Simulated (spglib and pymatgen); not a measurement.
## LiFeHSO5: one structure

Space group P2₁/c (No. 14); a = 9.512 Å, b = 5.462 Å, c = 7.349 Å, α = 90.00°, β = 109.35°, γ = 90.00°

| atom | site | symmetry | x | y | z |
|---|---|---|---|---|---|
| Li | 4e | 1 | 0.0810 | 0.4258 | 0.3193 |
| Fe | 4e | 1 | 0.4448 | 0.2629 | 0.3719 |
| H | 4e | 1 | 0.3273 | 0.0035 | 0.0925 |
| S | 4e | 1 | 0.2090 | 0.5677 | 0.0104 |
| O | 4e | 1 | 0.4270 | 0.0757 | 0.1258 |
| O | 4e | 1 | 0.6498 | 0.4353 | 0.0370 |
| O | 4e | 1 | 0.2381 | 0.4511 | 0.2012 |
| O | 4e | 1 | 0.1593 | 0.8211 | 0.0148 |
| O | 4e | 1 | 0.0942 | 0.0733 | 0.3641 |

Problem. Which reflections appear in the electron diffraction pattern down [001]?

Solution. one of each Friedel pair, out to 0.50 1/Å (kinematic intensities, thin crystal, no double diffraction; above 0.5 % of the strongest):

```csv
hkl,g (1/Å),d (Å),I (%)
100,0.111,8.975,32
210,0.288,3.467,55
2 -1 0,0.288,3.467,55
300,0.334,2.992,100
020,0.366,2.731,19
310,0.381,2.624,96
3 -1 0,0.381,2.624,96
120,0.383,2.613,40
1 -2 0,0.383,2.613,40
220,0.429,2.333,73
2 -2 0,0.429,2.333,73
400,0.446,2.244,0.6
410,0.482,2.075,9.8
4 -1 0,0.482,2.075,9.8
320,0.496,2.017,11
3 -2 0,0.496,2.017,11
```

The structure is the DFT-relaxed one (GGA, GGA+U or r2SCAN) of Materials Project entry mp-943462. Analysis: spglib and pymatgen, 0.01 Å.
